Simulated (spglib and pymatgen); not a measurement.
**CuH₄(OF)₂ in C2/m**

Space group C2/m (No. 12); a = 7.417 Å, b = 7.350 Å, c = 3.338 Å, α = γ = 90.00°, β = 110.66°

```
atom  site  symmetry       x       y       z
----  ----  --------  ------  ------  ------
Cu      2a       2/m  0.0000  0.0000  0.0000
H       8j         1  0.1161  0.3398  0.0658
O       4g         2  0.0000  0.2615  0.0000
F       4i         m  0.2760  0.5000  0.1770
```

### Question
List all atoms of the conventional cell.

### Answer
18 atoms, in fractional coordinates:

| atom | x | y | z |
|---|---|---|---|
| Cu | 0.0000 | 0.0000 | 0.0000 |
| Cu | 0.5000 | 0.5000 | 0.0000 |
| H | 0.1161 | 0.3398 | 0.0658 |
| H | 0.1161 | 0.6602 | 0.0658 |
| H | 0.3839 | 0.1602 | 0.9342 |
| H | 0.3839 | 0.8398 | 0.9342 |
| H | 0.6161 | 0.1602 | 0.0658 |
| H | 0.6161 | 0.8398 | 0.0658 |
| H | 0.8839 | 0.3398 | 0.9342 |
| H | 0.8839 | 0.6602 | 0.9342 |
| O | 0.0000 | 0.2615 | 0.0000 |
| O | 0.0000 | 0.7385 | 0.0000 |
| O | 0.5000 | 0.2385 | 0.0000 |
| O | 0.5000 | 0.7615 | 0.0000 |
| F | 0.2240 | 0.0000 | 0.8230 |
| F | 0.2760 | 0.5000 | 0.1770 |
| F | 0.7240 | 0.5000 | 0.8230 |
| F | 0.7760 | 0.0000 | 0.1770 |

The structure is the DFT-relaxed one (GGA, GGA+U or r2SCAN) of Materials Project entry mp-23795. (spglib and pymatgen; tolerance 0.01 Å.)
